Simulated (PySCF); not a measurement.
Gas-phase reaction: 2 SiS = S₂ + 2 Si

Computed with PySCF and rigid-rotor harmonic-oscillator thermochemistry at 1 bar. 'Table' is the NASA 1993 thermochemical table (part measured, part estimated). † marks an energy on the PBE0/def2-TZVP geometry and frequencies; other levels use their own. CCSD(T) freezes the core. 6-31G* has spherical d functions here. Open shells (unrestricted): S₂ (multiplicity 3), Si (multiplicity 3, electronic degeneracy 9); the rest are closed-shell singlets. Spin-orbit splitting is ignored; it lowers the true energy and changes the entropy of Si. B3LYP is the form with VWN-RPA correlation. For this reaction the table lies outside the span of B3LYP, CCSD(T), M06-2X, MP2, PBE0, r2SCAN, ωB97M-V, ωB97X-V in their largest bases here; which side is off was not settled. CCSD(T) isn't extrapolated to the basis-set limit; its ΔH°(298 K) is 747.4 kJ in def2-SVP and 765.4 kJ in def2-TZVPP. The harmonic model lacks anharmonicity and excited electronic states, which grow with temperature; levels with a mode under 35 cm⁻¹ are left out. The table's entry may be an old estimate for SiS, S₂ (not checked at source). Warning, large T1 diagnostic: SiS (CCSD(T)/def2-SVP†, CCSD(T)/def2-TZVPP†).

log10 K (1 bar standard state):

| T (K) | table | B3LYP/6-31G* | CCSD(T)/def2-SVP† | CCSD(T)/def2-TZVPP† | HF/6-31G* |
|---|---|---|---|---|---|
| 500 | -79.1 | -71.6 | -71.9 | -73.7 | -49.3 |
| 600 | -64.9 | -58.6 | -58.8 | -60.4 | -40.0 |
| 1000 | -36.3 | -32.5 | -32.7 | -33.6 | -21.4 |
| 1200 | -29.2 | -26.0 | -26.1 | -26.9 | -16.7 |
| 2000 | -14.8 | -12.9 | -13.0 | -13.4 | -7.3 |
Ten kJ in ΔG° is worth 1.04 decades in K at 500 K and 0.26 at 2000 K.
